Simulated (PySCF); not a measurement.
Gas-phase reaction: CH3Cl + 3 (CH3)2SiH2 = (CH3)3SiCl + 2 SiH4 + 2 C2H5

Method: PySCF energies plus ideal-gas RRHO corrections (1 bar). † marks an energy on the PBE0/def2-TZVP geometry and frequencies. MP2 freezes the core. Open shells (unrestricted): C2H5 (multiplicity 2); the rest are closed-shell singlets. MP2 isn't extrapolated to the basis-set limit.

MP2/def2-SVP† gives ΔH°(298 K) = 280 kJ.

Task: What do PBE/def2-TZVP†, ωB97M-V/def2-TZVP†, LDA/def2-TZVP† give?

Result: PBE/def2-TZVP†: 295 kJ; ωB97M-V/def2-TZVP†: 303 kJ; LDA/def2-TZVP†: 356 kJ. For scale, ΔH°(298 K) is 280 kJ at this level, 303 kJ at ωB97M-V/def2-TZVP†, and runs from 160 to 356 kJ over the 18 levels computed.
